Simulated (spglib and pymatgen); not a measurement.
Space group Fddd, origin choice 1 (No. 70); a = 7.811 Å, b = 9.000 Å, c = 10.143 Å, α = 90.00°, β = 90.00°, γ = 90.00°

```json
[
 {"atom": "Na", "site": "16g", "symmetry": "..2", "x": "0.0000", "y": "0.0000", "z": "0.1468"},
 {"atom": "H", "site": "32h", "symmetry": "1", "x": "0.1753", "y": "0.0343", "z": "0.5718"},
 {"atom": "N", "site": "16e", "symmetry": "2..", "x": "0.2412", "y": "0.0000", "z": "0.0000"}
]
```

Question: Do the factor-group analysis of the Γ-point phonons.

Answer: Point group mmm, 16 atoms in the primitive cell, 48 modes. Γ = 5Ag + 6B1g + 7B2g + 6B3g + 5Au + 6B1u + 7B2u + 6B3u. Acoustic: B1u + B2u + B3u. IR active: 5B1u + 6B2u + 5B3u. Raman active: 5Ag + 6B1g + 7B2g + 6B3g. Silent: 5Au. (Labels as in phonopy's character tables, standard setting.)

Structure: Materials Project mp-23850, relaxed with DFT. Analysis: spglib and pymatgen, 0.01 Å.
